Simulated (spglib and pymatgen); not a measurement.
```cif
data_Dy22La8S44
_chemical_formula_sum 'La8 Dy22 S44'
_space_group_name_H-M_alt 'C2/m'
_space_group_IT_number 12
_space_group_name_Hall '-C 2y'
_cell_length_a 39.45841
_cell_length_b 3.98943
_cell_length_c 11.42776
_cell_angle_alpha 90.000
_cell_angle_beta 91.675
_cell_angle_gamma 90.000
loop_
_atom_site_label
_atom_site_type_symbol
_atom_site_symmetry_multiplicity
_atom_site_Wyckoff_symbol
_atom_site_fract_x
_atom_site_fract_y
_atom_site_fract_z
_atom_site_occupancy
La1 La 4 i 0.10430 0.00000 0.01150 1
La2 La 4 i 0.36720 0.00000 0.34690 1
Dy1 Dy 4 i 0.29770 0.50000 0.05760 1
Dy2 Dy 4 i 0.46220 0.00000 0.27110 1
Dy3 Dy 4 i 0.15780 0.50000 0.30100 1
Dy4 Dy 4 i 0.26370 0.00000 0.35170 1
Dy5 Dy 4 i 0.06940 0.00000 0.36050 1
Dy6 Dy 2 a 0.00000 0.00000 0.00000 1
S1 S 4 i 0.08730 0.00000 0.75170 1
S2 S 4 i 0.18900 0.00000 0.69150 1
S3 S 4 i 0.27990 0.00000 0.59020 1
S4 S 4 i 0.44540 0.00000 0.49520 1
S5 S 4 i 0.13460 0.00000 0.45300 1
S6 S 4 i 0.09280 0.50000 0.21250 1
S7 S 4 i 0.45330 0.00000 0.03080 1
S8 S 4 i 0.35030 0.00000 0.09120 1
S9 S 4 i 0.16840 0.00000 0.15170 1
S10 S 4 i 0.00770 0.00000 0.23890 1
S11 S 4 i 0.25540 0.00000 0.11850 1
```

Question: Decompose the zone-centre vibrations into irreducible representations and say which are IR or Raman active.

Answer: Point group 2/m, 37 atoms in the primitive cell, 111 modes. Γ = 36Ag + 18Bg + 19Au + 38Bu. Acoustic: Au + 2Bu. IR active: 18Au + 36Bu. Raman active: 36Ag + 18Bg. Silent: none. (Labels as in phonopy's character tables, standard setting.)

The structure is the DFT-relaxed one (GGA, GGA+U or r2SCAN) of Materials Project entry mp-1197619. Worked out with spglib and pymatgen to 0.01 Å.
